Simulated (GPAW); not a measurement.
## A self-consistent single point of BPt2 (P1, 6 atoms in the cell) with GPAW

Computed with LDA (Perdew-Wang 92), GPAW PAW datasets LDA (gpaw-data 1.0.1) (plane waves; GPAW 25.7.0).

Input as run:

```python
from ase import Atoms
from ase.units import GPa
from gpaw import GPAW, PW, FermiDirac

atoms = Atoms(['B', 'B', 'Pt', 'Pt', 'Pt', 'Pt'],
              cell=[[2.928310, 0.000000, 0.000000],
                    [-1.464155, 2.535991, 0.000000],
                    [0.000000, 0.000000, 10.357220]],
              scaled_positions=[[0.666236, 0.332740, 0.751114],
                                [0.331072, 0.661946, 0.249153],
                                [0.674331, 0.337318, 0.386150],
                                [0.328241, 0.672098, 0.614083],
                                [0.326387, 0.662828, 0.883838],
                                [0.673733, 0.333071, 0.115662]],
              pbc=True)

calc = GPAW(mode=PW(950),
            xc='LDA',
            kpts={'size': (8, 8, 2), 'gamma': True},
            occupations=FermiDirac(0.136),
            nbands=-12,
            convergence={'forces': 0.001},
            symmetry={'symmorphic': False, 'tolerance': 0.0005},
            maxiter=120)

atoms.calc = calc

energy = atoms.get_potential_energy()
print('Energy (eV):', round(energy, 6))
forces = atoms.get_forces()
print('Forces (eV/Ang):')
print(forces.round(5))
stress = atoms.get_stress()
print('Stress (GPa, Voigt):', (stress / GPa).round(4))
```

Output, abridged:

```
Input parameters:
  convergence: {forces: 0.001}
  kpts: {gamma: True,
         size: (8, 8, 2)}
  maxiter: 120
  mode: {ecut: 950.0,
         name: pw}
  nbands: -12
  occupations: {fixmagmom: False,
                name: fermi-dirac,
                width: 0.136}
  symmetry: {symmorphic: False,
             tolerance: 0.0005}

species:
  B:
    name: Boron
    Z: 5.0
    valence: 3
    core: 2
    charge: 0.0
    file: B.LDA.gz

    # Using partial waves for B as LCAO basis

  Pt:
    name: Platinum
    Z: 78.0
    valence: 16
    core: 62
    charge: 0.0
    file: Pt.LDA.gz

    # Using partial waves for Pt as LCAO basis

Reference energy: -2001712.224043  # eV

Spin-paired calculation

Convergence criteria:
 Maximum [total energy] change in last 3 cyles: 0.0005 eV / valence electron
 Maximum integral of absolute [dens]ity change: 0.0001 electrons / valence electron
 Maximum integral of absolute [eigenst]ate change: 4e-08 eV^2 / valence electron
 Maximum change in the atomic [forces] across last 2 cycles: 0.001 eV/Ang OR
Maximum error relative to the maximum force is below inf
 Maximum number of scf [iter]ations: 120

Symmetries present (total): 1
Symmetries with fractional translations: 0
128 k-points: 8 x 8 x 2 Monkhorst-Pack grid + [1/16,1/16,1/4]
68 k-points in the irreducible part of the Brillouin zone
       k-points in crystal coordinates                weights
   0:     0.00000000    0.00000000    0.00000000          1/128
   1:     0.00000000    0.00000000    0.50000000          1/128
   2:     0.00000000    0.12500000    0.00000000          2/128
   [... 7 lines left out ...]
          ...
  67:     0.50000000    0.50000000    0.50000000          1/128

Wave functions: Plane wave expansion
  Cutoff energy: 950.000 eV
  Number of coefficients (min, max): 5088, 5176
  Pulay-stress correction: 0.000000 eV/Ang^3 (de/decut=0.000000)

Occupation numbers: Fermi-Dirac:
  width: 0.1360  # eV

Eigensolver

Densities:
  Coarse grid: 21*21*75 grid
  Fine grid: 42*42*150 grid
  Total Charge: 0.000000

Density mixing:
  Method: separate
  Backend: pulay
  Linear mixing parameter: 0.05
  old densities: 5
  Damping of long wavelength oscillations: 50

Hamiltonian:
  XC and Coulomb potentials evaluated on a 42*42*150 grid
  External potential:
    NoExternalPotential

Number of atoms: 6
Number of atomic orbitals: 56
Number of bands in calculation: 47
Number of valence electrons: 70
Bands to converge: occupied

Density initialized from atomic densities
  47 bands from LCAO basis set

Atomic positions and initial magnetic moments

Positions:
   0 B      1.463763    0.843826    7.779453    ( 0.0000,  0.0000,  0.0000)
   1 B      0.000290    1.678689    2.580532    ( 0.0000,  0.0000,  0.0000)
   2 Pt     1.480764    0.855435    3.999441    ( 0.0000,  0.0000,  0.0000)
   3 Pt    -0.022864    1.704434    6.360193    ( 0.0000,  0.0000,  0.0000)
   4 Pt    -0.014721    1.680926    9.154105    ( 0.0000,  0.0000,  0.0000)
   5 Pt     1.485232    0.844665    1.197937    ( 0.0000,  0.0000,  0.0000)

Unit cell:
           periodic     x           y           z      points  spacing
  1. axis:    yes    2.928310    0.000000    0.000000    21     0.1208
  2. axis:    yes   -1.464155    2.535991    0.000000    21     0.1208
  3. axis:    yes    0.000000    0.000000   10.357220    75     0.1381

  Lengths:   2.928310   2.928310  10.357220
  Angles:   90.000000  90.000000 119.999999

Effective grid spacing dv^(1/3) = 0.1325

     iter     time        total  log10-change:
                         energy   eigst   dens  force
iter:   1 --:--:--   -52.311388
iter:   2 --:--:--   -50.815459   -1.27  -1.24
iter:   3 --:--:--   -47.919560   -1.07  -1.30
iter:   4 --:--:--   -47.914901   -2.69  -1.69
iter:   5 --:--:--   -47.697219   -2.30  -1.71
iter:   6 --:--:--   -47.643216   -3.02  -1.89
iter:   7 --:--:--   -47.643994   -2.11  -2.01
iter:   8 --:--:--   -47.584643   -2.85  -2.18
iter:   9 --:--:--   -47.584823   -4.23  -2.86
iter:  10 --:--:--   -47.585588c  -4.18  -2.89
iter:  11 --:--:--   -47.584555c  -4.23  -2.95
iter:  12 --:--:--   -47.584642c  -5.57  -3.31
iter:  13 --:--:--   -47.584598c  -5.41  -3.37
iter:  14 --:--:--   -47.584586c  -5.59  -3.60
iter:  15 --:--:--   -47.584602c  -6.52  -3.79
iter:  16 --:--:--   -47.584606c  -7.35  -3.84
iter:  17 --:--:--   -47.584607c  -6.86  -3.87
iter:  18 --:--:--   -47.584601c  -6.83  -4.01c
iter:  19 --:--:--   -47.584592c  -7.88c -4.17c
iter:  20 --:--:--   -47.584585c  -7.91c -4.22c -2.26
iter:  21 --:--:--   -47.584587c  -7.29  -4.29c
iter:  22 --:--:--   -47.584584c  -8.43c -4.63c -2.23
iter:  23 --:--:--   -47.584578c  -8.07c -4.75c -2.43
iter:  24 --:--:--   -47.584578c  -9.13c -5.03c -3.08c

Converged after 24 iterations.

Dipole moment: (-0.000737, 0.050097, -0.044337) |e|*Ang

Energy contributions relative to reference atoms: (reference = -2001712.224043)

Kinetic:        -20.136949
Potential:      +12.757495
External:        +0.000000
XC:             -37.755956
Entropy (-ST):   -0.177740
Local:           -2.360298
SIC:             +0.000000
--------------------------
Free energy:    -47.673448
Extrapolated:   -47.584578

Showing only first 2 kpts
 Kpt  Band  Eigenvalues  Occupancy
  0    33      8.89713    2.00000
  0    34      9.75709    1.99982
  0    35      9.79587    1.99977
  0    36     10.99655    1.11040

  1    33      9.42020    1.99999
  1    34      9.48403    1.99998
  1    35      9.50104    1.99997
  1    36     12.00994    0.00145

Fermi level: 11.02670

No gap
No difference between direct/indirect transitions
Energy (eV): -47.584578

Forces in eV/Ang:
  0 B    -0.10563    0.01871   -0.16148
  1 B     0.11435    0.10437    0.12880
  2 Pt   -0.04143   -0.06424   -0.62566
  3 Pt    0.05217   -0.03937    0.58321
  4 Pt    0.04458    0.01734   -0.26586
  5 Pt   -0.06404   -0.03680    0.34124

Stress tensor:
     0.063111    -0.002185    -0.000301
    -0.002185     0.064853    -0.000692
    -0.000301    -0.000692     0.074819
Stress (GPa, Voigt): [10.1115 10.3905 11.9873 -0.1108 -0.0481 -0.3501]
```

The run converged in 24 iterations. GPAW prints stress with tension positive.

At such cutoffs GPAW's stress carries a finite-basis (Pulay) error, which enters relaxed cells too; its log prints stress with tension positive.

The starting cell comes from a database of computed structures (which also holds hypothetical and non-ambient phases and stackings), without a prior relaxation at this level. Its atoms were displaced at random from the sites of space group no. 194. Spin-orbit coupling is off. Spin polarisation is off.

Cost on one core of a shared machine: roughly 3 min.
